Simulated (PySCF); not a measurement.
A structure optimised at PBE-D3(BJ)/def2-SVP, used in a PySCF frequency run:

```xyz
10

Al     0.8319     0.6056    -0.0574
As    -1.1395    -0.8276     0.1484
H     -0.2222    -2.0633     0.0709
H     -1.3142    -0.7977    -1.3845
C      0.9777     2.1131    -1.3116
H      1.1518     1.7364    -2.3428
H      1.8039     2.8114    -1.0654
H      0.0322     2.6949    -1.3425
O      2.0718     0.2085     1.0779
H      2.8985     0.7100     1.1609
```
Charge 0, spin multiplicity 1.

Problem. Write its SMILES and formula.

Solution. [CH3][Al]([OH])[AsH2], CH6AlAsO

Problem. What are its rotational constants (standard atomic weights)?

Solution. 5.3923, 1.6274, 1.2745 GHz
